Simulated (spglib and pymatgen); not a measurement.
An unreduced description of a crystal follows.

```xyz
5
Lattice="2.5591 4.4325 -5.2581 2.5591 4.4325 0.0000 5.1182 0.0000 5.2581" Properties=species:S:1:pos:R:3 pbc="T T T"
C      7.0612     5.7998     0.3710
C      7.0612     5.7998     1.6350
K      4.5021     7.2773    -3.0973
K      4.5021     4.3224    -0.1549
Pd     4.5021     1.3674     3.6321
```

Task: Reduce this cell to its standard setting and name the space group.

Result: Trigonal, point group -3m, Pearson symbol hP5; the primitive cell holds 5 atoms. Sites, in one of the equivalent choices of origin:

Space group P-3m1 (No. 164); a = b = 5.1182 Å, c = 5.2581 Å, α = β = 90.00°, γ = 120.00°

```json
[
 {"atom": "K", "site": "2d", "symmetry": "3m.", "x": "0.3333", "y": "0.6667", "z": "0.2798"},
 {"atom": "Pd", "site": "1a", "symmetry": "-3m.", "x": "0.0000", "y": "0.0000", "z": "0.0000"},
 {"atom": "C", "site": "2c", "symmetry": "3m.", "x": "0.0000", "y": "0.0000", "z": "0.3798"}
]
```

Coordinates from mp-1068977 of the Materials Project (computed, not measured). (spglib and pymatgen; tolerance 0.01 Å.)
